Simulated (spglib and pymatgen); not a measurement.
# FeMoP in Pnma

Space group Pnma (No. 62); a = 5.8844 Å, b = 3.6290 Å, c = 6.6789 Å, α = β = γ = 90.00°

```tsv
atom	site	symmetry	x	y	z
Fe	4c	.m.	0.3608	0.2500	0.0627
Mo	4c	.m.	0.0268	0.7500	0.1727
P	4c	.m.	0.2293	0.2500	0.3806
```

In the conventional cell, repeated periodically, the P atom at (0.2293, 0.2500, 0.3806) of the first cell is removed; no atom relaxes.

**Question.** Which space group has the crystal after this change?

**Answer.** Monoclinic, point group m (order 2, from 8), Pearson symbol mP11. Geometry alone; nothing is said of energy. Sites in one of the equivalent settings:

Space group Pm (No. 6); a = 5.8844 Å, b = 3.6290 Å, c = 6.6789 Å, α = 90.00°, β = 90.00°, γ = 90.00°

| atom | site | symmetry | x | y | z |
|---|---|---|---|---|---|
| Fe | 1a | m | 0.3608 | 0.0000 | 0.0627 |
| Fe | 1b | m | 0.6392 | 0.5000 | 0.9373 |
| Fe | 1b | m | 0.1392 | 0.5000 | 0.5627 |
| Fe | 1a | m | 0.8608 | 0.0000 | 0.4373 |
| Mo | 1a | m | 0.4732 | 0.0000 | 0.6727 |
| Mo | 1b | m | 0.5268 | 0.5000 | 0.3273 |
| Mo | 1b | m | 0.0268 | 0.5000 | 0.1727 |
| Mo | 1a | m | 0.9732 | 0.0000 | 0.8273 |
| P | 1a | m | 0.7293 | 0.0000 | 0.1194 |
| P | 1b | m | 0.2707 | 0.5000 | 0.8806 |
| P | 1b | m | 0.7707 | 0.5000 | 0.6194 |

Structure: Materials Project mp-1102843, relaxed with DFT. Worked out with spglib and pymatgen to 0.01 Å.
